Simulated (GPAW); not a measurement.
## A self-consistent single point of CuPt (P1, 2 atoms in the cell) with GPAW

Method of the run: LDA (Perdew-Wang 92), GPAW PAW datasets LDA (gpaw-data 1.0.1) (plane waves; GPAW 25.7.0).

Input as run:

```python
from ase import Atoms
from ase.units import GPa
from gpaw import GPAW

atoms = Atoms(['Cu', 'Pt'],
              cell=[[1.362295, 0.786521, 4.244453],
                    [-1.362295, 0.786521, 4.244453],
                    [0.000000, -1.573043, 4.244453]],
              scaled_positions=[[0.005583, -0.001177, 0.002874],
                                [0.494417, 0.501177, 0.497126]],
              pbc=True)

calc = GPAW(mode={'name': 'pw', 'ecut': 850},
            xc='LDA',
            kpts=(9, 9, 9),
            occupations={'name': 'methfessel-paxton', 'width': 0.136, 'order': 0},
            nbands=-8,
            convergence={'forces': 0.001},
            symmetry={'symmorphic': False, 'tolerance': 0.0005},
            maxiter=100)

atoms.calc = calc

energy = atoms.get_potential_energy()
print('Energy (eV):', round(energy, 6))
forces = atoms.get_forces()
print('Forces (eV/Ang):')
print(forces.round(5))
stress = atoms.get_stress()
print('Stress (GPa, Voigt):', (stress / GPa).round(4))
```

Output (repeated stretches shortened):

```
Input parameters:
  convergence: {forces: 0.001}
  kpts: [9 9 9]
  maxiter: 100
  mode: {ecut: 850,
         name: pw}
  nbands: -8
  occupations: {name: methfessel-paxton,
                order: 0,
                width: 0.136}
  symmetry: {symmorphic: False,
             tolerance: 0.0005}

species:
  Cu:
    name: Copper
    Z: 29.0
    valence: 11
    core: 18
    charge: 0.0
    file: Cu.LDA.gz

    # Using partial waves for Cu as LCAO basis

  Pt:
    name: Platinum
    Z: 78.0
    valence: 16
    core: 62
    charge: 0.0
    file: Pt.LDA.gz

    # Using partial waves for Pt as LCAO basis

Reference energy: -545047.845916  # eV

Spin-paired calculation

Convergence criteria:
 Maximum [total energy] change in last 3 cyles: 0.0005 eV / valence electron
 Maximum integral of absolute [dens]ity change: 0.0001 electrons / valence electron
 Maximum integral of absolute [eigenst]ate change: 4e-08 eV^2 / valence electron
 Maximum change in the atomic [forces] across last 2 cycles: 0.001 eV/Ang OR
Maximum error relative to the maximum force is below inf
 Maximum number of scf [iter]ations: 100

Symmetries present (total): 1
Symmetries with fractional translations: 0
729 k-points: 9 x 9 x 9 Monkhorst-Pack grid
365 k-points in the irreducible part of the Brillouin zone
       k-points in crystal coordinates                weights
   0:     0.00000000    0.00000000    0.00000000          1/729
   1:     0.00000000    0.00000000    0.11111111          2/729
   2:     0.00000000    0.00000000    0.22222222          2/729
   [... 7 lines left out ...]
          ...
 364:     0.44444444    0.44444444    0.44444444          2/729

Wave functions: Plane wave expansion
  Cutoff energy: 850.000 eV
  Number of coefficients (min, max): 1519, 1574
  Pulay-stress correction: 0.000000 eV/Ang^3 (de/decut=0.000000)

Occupation numbers: Methfessel-Paxton:
  width: 0.1360  # eV
  order: 0

Eigensolver

Densities:
  Coarse grid: 32*32*32 grid
  Fine grid: 64*64*64 grid
  Total Charge: 0.000000

Density mixing:
  Method: separate
  Backend: pulay
  Linear mixing parameter: 0.05
  old densities: 5
  Damping of long wavelength oscillations: 50

Hamiltonian:
  XC and Coulomb potentials evaluated on a 64*64*64 grid
  External potential:
    NoExternalPotential

Number of atoms: 2
Number of atomic orbitals: 21
Number of bands in calculation: 21
Number of valence electrons: 27
Bands to converge: occupied

Density initialized from atomic densities
  21 bands from LCAO basis set

Atomic positions and initial magnetic moments

Positions:
   0 Cu     0.009209   -0.001056    0.030900    ( 0.0000,  0.0000,  0.0000)
   1 Pt    -0.009209    0.001055    6.335780    ( 0.0000,  0.0000,  0.0000)

Unit cell:
           periodic     x           y           z      points  spacing
  1. axis:    yes    1.362295    0.786521    4.244453    32     0.0725
  2. axis:    yes   -1.362295    0.786521    4.244453    32     0.0725
  3. axis:    yes    0.000000   -1.573043    4.244453    32     0.0725

  Lengths:   4.526571   4.526571   4.526571
  Angles:   35.029964  35.029964  35.029966

Effective grid spacing dv^(1/3) = 0.0941

     iter     time        total  log10-change:
                         energy   eigst   dens  force
iter:   1 --:--:--   -14.315374
iter:   2 --:--:--   -13.859488   -1.58  -1.31
iter:   3 --:--:--   -13.113554   -1.03  -1.37
iter:   4 --:--:--   -13.016752   -3.21  -1.85
iter:   5 --:--:--   -13.200513   -1.64  -1.91
iter:   6 --:--:--   -13.000077   -2.85  -2.09
iter:   7 --:--:--   -12.884871   -2.33  -2.23
iter:   8 --:--:--   -12.879092   -3.66  -2.52
iter:   9 --:--:--   -12.880994c  -3.75  -2.65
iter:  10 --:--:--   -12.897328   -3.33  -2.73
iter:  11 --:--:--   -12.877292   -3.03  -2.66
iter:  12 --:--:--   -12.877233   -5.07  -3.36
iter:  13 --:--:--   -12.877238c  -6.10  -3.44
iter:  14 --:--:--   -12.877254c  -5.41  -3.47
iter:  15 --:--:--   -12.877290c  -5.98  -3.77
iter:  16 --:--:--   -12.877284c  -7.13  -3.88
iter:  17 --:--:--   -12.877286c  -6.26  -3.94
iter:  18 --:--:--   -12.877287c  -7.60c -4.53c
iter:  19 --:--:--   -12.877282c  -7.78c -4.56c -2.47
iter:  20 --:--:--   -12.877279c  -8.22c -4.65c -2.48
iter:  21 --:--:--   -12.877281c  -7.78c -4.71c -3.51c

Converged after 21 iterations.

Dipole moment: (-0.143873, 0.016519, -0.466343) |e|*Ang

Energy contributions relative to reference atoms: (reference = -545047.845916)

Kinetic:        -19.863444
Potential:      +15.220005
External:        +0.000000
XC:              -7.701176
Entropy (-ST):   -0.004403
Local:           -0.530464
SIC:             +0.000000
--------------------------
Free energy:    -12.879482
Extrapolated:   -12.877281

Showing only first 2 kpts
 Kpt  Band  Eigenvalues  Occupancy
  0    11      7.82372    2.00000
  0    12      9.22858    2.00000
  0    13      9.23296    2.00000
  0    14      9.53656    1.93010

  1    11      7.85566    2.00000
  1    12      7.87156    2.00000
  1    13      9.10716    2.00000
  1    14     11.31910    0.00000

Fermi level: 9.71087

No gap
No difference between direct/indirect transitions
Energy (eV): -12.877281

Forces in eV/Ang:
  0 Cu   -0.04050    0.00487   -0.58151
  1 Pt    0.04048   -0.00487    0.58000

Stress tensor:
     0.068821     0.000412    -0.000639
     0.000412     0.068907     0.000135
    -0.000639     0.000135     0.041546
Stress (GPa, Voigt): [11.0264 11.0401  6.6564  0.0216 -0.1024  0.066 ]
```

The run converged in 21 iterations. GPAW prints stress with tension positive.

The starting cell comes from a database of computed structures (which also holds hypothetical and non-ambient phases and stackings), without a prior relaxation at this level. Its atoms were displaced at random from the sites of space group no. 166. Spin-orbit coupling is off. Spin polarisation is off. With a pressure of about -10 GPa the cell is away from its equilibrium volume at this level.

Cost on one core of a shared machine: roughly 10 min.
